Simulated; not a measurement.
## BaAlPb (built on the sites of a database entry of BaAlGe): phonons and vibrational spectra

The cell of BaAlPb (built on the sites of a database entry of BaAlGe) is at rest. What are its phonons? After the zone centre comes a 3×3×2 q mesh on a 12×12×8 k mesh.

Main program and level: unnamed code; DFT LDA, scalar-relativistic, plane waves, PAW.

The structure was built from a prototype and need not be the compound's stable phase.

**1. The structure**

The structure is hexagonal, space group P-6m2 (No. 187). The conventional cell has a = 4.677 Å, b = 4.677 Å, c = 4.972 Å, α = 90.00°, β = 90.00°, γ = 120.00°. Nearest to Ba lie 6 Al at 3.67 Å and 6 Pb at 3.67 Å. Nearest to Al lie 3 Pb at 2.70 Å and 6 Ba at 3.67 Å. Nearest to Pb lie 3 Al at 2.70 Å and 6 Ba at 3.67 Å. Farther neighbours are not listed.

**2. Modes at Γ**

The cell comes from relaxations at this level that are not shown. The zone centre comes first: it holds the modes that light can see, as far as symmetry allows. No field response is asked, since the mesh shows no gap.

File input.yaml:

```yaml
crystal:
  lattice:
    - [4.6766645415, -3.0216e-06, 0.0]
    - [-2.3383296539, 4.0501118087, 0.0]
    - [0.0, 0.0, 4.9719999383]
  atoms:
    - { symbol: Ba, position: [0.0, 0.0, 0.0] }
    - { symbol: Al, position: [0.6666666667, 0.3333333333, 0.5] }
    - { symbol: Pb, position: [0.3333333333, 0.6666666667, 0.5] }
kpoints:
  mp_grid: { grid: [12, 12, 8] }
hamiltonian:
  xc: lda
scf:
  occupations: { method: methfessel_paxton, width: 0.2 }
output:
  eigenvalues: true
phonons:
  method: dfpt
```

Launch:

```sh
dft run input.yaml --threads 8 --pin off --max-ram 14336MiB --backend cpu --events-out ev --progress --plain --runs-dir out
```

Numbers of over 12 decimals in the logs are rounded to 6 here.

The log of the run:

```text
Engine: dft, aarch64-unknown-linux-gnu
Pseudopotentials: kind: paw
Pseudopotential: Ba, paw, valence charge 10, recommended cutoff 420 eV (normal), Ba.paw
Pseudopotential: Al, paw, valence charge 3, recommended cutoff 420 eV (normal), Al.paw
Pseudopotential: Pb, paw, valence charge 14, recommended cutoff 420 eV (normal), Pb.paw
Functional definition: SPW92
  exchange = slater_x
  correlation = pw_c
Crystal: 3 atoms, lattice volume = 94.175 Å³
Basis set: ecut = 420 eV, 1883 PW (Γ), exchange–correlation on 64×64×72 points (8 copies of the dense FFT grid, shifted against one another)
Bands: 18, of which v1, the nominal top of the filled ones, is band 14 counted from 1 (13 counted from 0)
Symmetry: 12 space group operations
k-points: 320 of 1152 (irreducible under 2 space group operations, time reversal used)
Non-local potential: Ba, projectors of the file, l = 0: 3, l = 1: 2, l = 2: 2, l = 3: 2
Non-local potential: Al, projectors of the file, l = 0: 2, l = 1: 2, l = 2: 1
Non-local potential: Pb, projectors of the file, l = 0: 2, l = 1: 2, l = 2: 2, l = 3: 2
PAW form: soft (Blöchl's): semilocal exchange-correlation on the pseudo side does not see the compensation charge
PAW frozen core: Ba, regenerated for the run's functional, and the local potential with it (the file was generated under x = pbe(κ = 0.804, μ = 0.219515), c = pbe(β = 0.066725))
PAW frozen core: Al, regenerated for the run's functional, and the local potential with it (the file was generated under x = pbe(κ = 0.804, μ = 0.219515), c = pbe(β = 0.066725))
PAW frozen core: Pb, regenerated for the run's functional, and the local potential with it (the file was generated under x = pbe(κ = 0.804, μ = 0.219515), c = pbe(β = 0.066725))
PAW one-centre angular grid: Ba, 194 points (default); XC on 64 Gauss nodes
PAW one-centre angular grid: Al, 110 points (default); XC on 64 Gauss nodes
PAW one-centre angular grid: Pb, 590 points (default); XC on 64 Gauss nodes
Initial density: superposition of atomic densities (neutral atoms: chi_scale 0, normalization atom), corrected by the library's trained network
Initial wavefunctions: pseudopotential atomic-orbital guess
Functional: x = slater, c = lda
SCF iter   1: F=—  HF=-17895.949908 eV  |F-HF|=—  |Δ(HF+E_count)|=         —  Δρ=3.74e-3  dr2=1.42e-2  ethr=1.77e-3  ⟨swp⟩=7.6  Hψ=35219  notcnv=0
preconditioner: auto → Kerker (q_TF=auto, 2.215 Å⁻¹)  [metal: Δε(μ)=0.011 eV  Ē_g=13.656 eV  σ=0.200 eV  W_gap=0.04  n_scr=20 (ndim 8)  ℏωp=19.1 eV  f_vac=0.000  D(μ)=1.66/eV (n_scr^D=8)]
SCF iter   2: F=—  HF=-17895.946062 eV  |F-HF|=—  |Δ(HF+E_count)|=   3.85e-3  S|Δr|=    0.00e0  Δρ=2.24e-3  dr2=6.85e-3  ethr=5.25e-5  ⟨swp⟩=1.7  Hψ=9315  notcnv=0
SCF iter   3: F=—  HF=-17895.944580 eV  |F-HF|=—  |Δ(HF+E_count)|=   1.48e-3  S|Δr|=    0.00e0  Δρ=6.87e-4  dr2=5.42e-4  ethr=2.54e-5  ⟨swp⟩=2.1  Hψ=9690  notcnv=0
SCF iter   4: F=—  HF=-17895.944480 eV  |F-HF|=—  |Δ(HF+E_count)|=   9.95e-5  S|Δr|=    0.00e0  Δρ=3.19e-4  dr2=1.95e-4  ethr=2.01e-6  ⟨swp⟩=2.0  Hψ=8904  notcnv=0
SCF iter   5: F=—  HF=-17895.944428 eV  |F-HF|=—  |Δ(HF+E_count)|=   5.26e-5  S|Δr|=    0.00e0  Δρ=8.95e-5  dr2=1.12e-5  ethr=7.21e-7  ⟨swp⟩=2.4  Hψ=8252  notcnv=0
SCF iter   6: F=—  HF=-17895.944424 eV  |F-HF|=—  |Δ(HF+E_count)|=   3.39e-6  S|Δr|=    0.00e0  Δρ=1.36e-5  dr2=2.90e-7  ethr=4.16e-8  ⟨swp⟩=2.5  Hψ=9814  notcnv=0
SCF iter   7: F=—  HF=-17895.944427 eV  |F-HF|=—  |Δ(HF+E_count)|=   2.23e-6  S|Δr|=    0.00e0  Δρ=6.48e-6  dr2=4.78e-8  ethr=1.08e-9  ⟨swp⟩=2.2  Hψ=8736  notcnv=0
SCF iter   8: F=—  HF=-17895.944427 eV  |F-HF|=—  |Δ(HF+E_count)|=   1.33e-8  S|Δr|=    0.00e0  Δρ=1.25e-6  dr2=3.14e-9  ethr=1.77e-10  ⟨swp⟩=2.0  Hψ=8934  notcnv=0
SCF iter   9: F=—  HF=-17895.944427 eV  |F-HF|=—  |Δ(HF+E_count)|=  7.46e-10  S|Δr|=    0.00e0  Δρ=1.88e-7  dr2=6.33e-11  ethr=1.16e-11  ⟨swp⟩=2.1  Hψ=9752  notcnv=0
SCF iter  10: F=-17895.944427 eV  HF=-17895.944427 eV  |F-HF|=3.64e-12  |Δ(HF+E_count)|=  1.09e-11  S|Δr|=    0.00e0  Δρ=6.29e-8  dr2=2.74e-12  ethr=1.00e-12  ⟨swp⟩=6.7  Hψ=32153  notcnv=0
SCF 1 converged in 10 iterations: F = -17895.944427 eV  dr2 = 2.74e-12
  greatest PAW one-centre occupation: 0.976 electrons in one spin orbital (limit 2), on the Pb atom at site 2 (counted from 0), in its partial waves of l = 2
DFPT response loops at Γ: preconditioner auto → Kerker (q_TF=auto, 2.215 Å⁻¹) (partly filled bands, converged f_vac=0.000); β = 1.00, the filter's whole step (`scf.mixing.beta` (0.50) is not read by the response loops under this deck's `scf.mixing.preconditioner`; to damp them name `kerker` or `kerker_dos`, under which they read `scf.mixing.beta`, and type it under 1.00, their step now; both keys bind the ground state too); Broyden in place of MSR1
SCF converged after 10 iterations
Stability not checked: this state was not tested for a lower state beside it, because cold or Methfessel-Paxton smearing, or corrected tetrahedra, fill the levels in a way that the test cannot read (fill_not_monotonic; see scf.lower_state_search)
Free energy (F): -17895.944427 eV
Harris-Foulkes:  -17895.944427 eV  (|F-HF|=3.64e-12)
Internal energy: -17895.945139 eV  (E = F + TS)
E sigma→0 (E₀):  -17895.944605 eV
Entropy (-TS):   0.000713 eV (0.238 meV/atom)
Fermi energy:    8.514847 eV
Step filling:    the computed levels leave a gap of 0.0000 eV = 0.0 smearing widths at the electron count; against every level under it full and every level over it empty, smearing changes F+E_penalty+E_count by +1.199 meV and its σ→0 estimate by +1.021 meV
--- Per-component energies (eV) ---
  E_band       = -107.733427
  E_kinetic    = 484.969111
  E_local      = -1604.448685  (includes V_loc(G=0)·N_el)
  E_nonlocal   = 424.839065
  E_hartree    = 635.887357
  E_xc         = -424.791888
  E_vxc        = -298.217398  (∫ρ·V_xc dr)
  E_paw        = -15607.774298  (= ΣΔE_a)
  E_vpaw       = -386.650224  (= ΣTr[D̂ρ^β])
  E_aug_tail   = 0.000040  (compensation charges beyond the density's cutoff)
  E_ewald      = -1804.886360
  E_core_change = 0.260519  (= ΣΔE_core)
  E_smearing   = 0.000713  (= −TS)
  E_closure    = 0.000000  (closes the sum)
  Σ components = -17895.944427   (vs F -17895.944427, Δ=0.00e0)
--- Band table (eV; the first three rows and the last of 320) ---
  k-point 0: bands = [... 10 lower, 7.3563, 7.3563, 7.3684, 7.5966, 8.7022, 11.1606, 11.1606, 11.8845]
  k-point 1: bands = [... 10 lower, 6.8308, 7.4100, 7.4100, 7.6317, 9.1982, 10.6297, 10.6297, 12.0576]
  k-point 2: bands = [... 10 lower, 6.0021, 7.5519, 7.5519, 7.7600, 10.0112, 10.0581, 10.0581, 11.4083]
  k-point 319: bands = [... 10 lower, 3.2479, 6.0007, 7.0836, 8.0994, 10.4257, 12.0258, 12.2321, 12.3553]
--- Phonons (Γ-DFPT): 6 representative perturbations + reference, on 320 of 1152 k-points (Σ response iterations 18) ---
  k mesh reduced under 2 symmetry operations, with k and −k counted as one. Each operation leaves every solved perturbation unchanged. A smaller set is not used because it would not reduce the number of displacements times k-points to solve
  ASR residual: 6.974e-5 → 0.000e0 eV/Å²; symmetrization residual: 7.535e-5 eV/Å²
  ASR residual per site (eV/Å²): 2.04e-5 2.67e-6 6.97e-5
  Γ frequencies (cm⁻¹): -60.35 0.00 0.00 0.00 88.17 88.17 102.54 282.27 282.27
  non-analytic LO–TO correction: not included (Born effective charges unavailable; polar crystals: no LO–TO splitting at Γ)
```

It took 46 s on 8 threads of Arm Neoverse V2, shared host; peak memory 2.3 GiB.

Reading the cycles: dr2 is the Hartree energy of the density residual (eV), the measure of convergence; HF is the Harris–Foulkes estimate of the energy, which meets the free energy F at convergence.

This step gave:

* volume per atom: 31.39 Å³
* gap on the k-mesh: 0 eV
* sum-rule residual before enforcement: 6.97e-5 eV/Å²
* point group: -6m2
* highest optical mode at the zone centre (no LO-TO term): 282.3 cm⁻¹
* lowest optical zone-centre mode: -60.35 cm⁻¹

Patterns of degenerate modes are one choice out of their space. Modes at Γ, with each element's share of the kinetic energy (negative means imaginary):

| mode | frequency (cm⁻¹) | symmetry | Ba % | Al % | Pb % |
| --- | --- | --- | --- | --- | --- |
| 1 | -60.4 | A2'' | 6 | 68 | 25 |
| 2 | 0.0 | acoustic | 37 | 7 | 56 |
| 3 | 0.0 | acoustic | 37 | 7 | 56 |
| 4 | 0.0 | acoustic | 37 | 7 | 56 |
| 5 | 88.2 | E' | 63 | 2 | 35 |
| 6 | 88.2 | E' | 63 | 2 | 35 |
| 7 | 102.5 | A2'' | 57 | 24 | 19 |
| 8 | 282.3 | E' | 0 | 90 | 9 |
| 9 | 282.3 | E' | 0 | 90 | 9 |

Displacements in mode 1 (-60.4 cm⁻¹), the largest set to 1:
```
Ba1  0.00  0.00  0.14
Al2  0.00  0.00  1.00
Pb3  0.00  0.00 -0.22
```

Displacements in mode 8 (282.3 cm⁻¹), the largest set to 1:
```
Ba1 -0.02  0.00  0.00
Al2  1.00  0.00  0.00
Pb3 -0.12  0.00  0.00
```

Before it was imposed, the acoustic sum rule was missed by 7.0e-5 eV/Å². Small misses are needed for a sound result but don't prove that mesh and cutoff are converged. The lowest optical mode is imaginary, 60.4i cm⁻¹, so the energy falls along it.

(Continued in part 2 of 3.)

[Logs are printed without paths, hosts, clocks, repeated set-up lines and the standing remarks that a program may print on its own settings, such as how far it seeks lower states.]

[Hosts, paths, dates, database ids (printed as entryN), source tags and the programs' standing remarks are cut or masked in the printed files.]
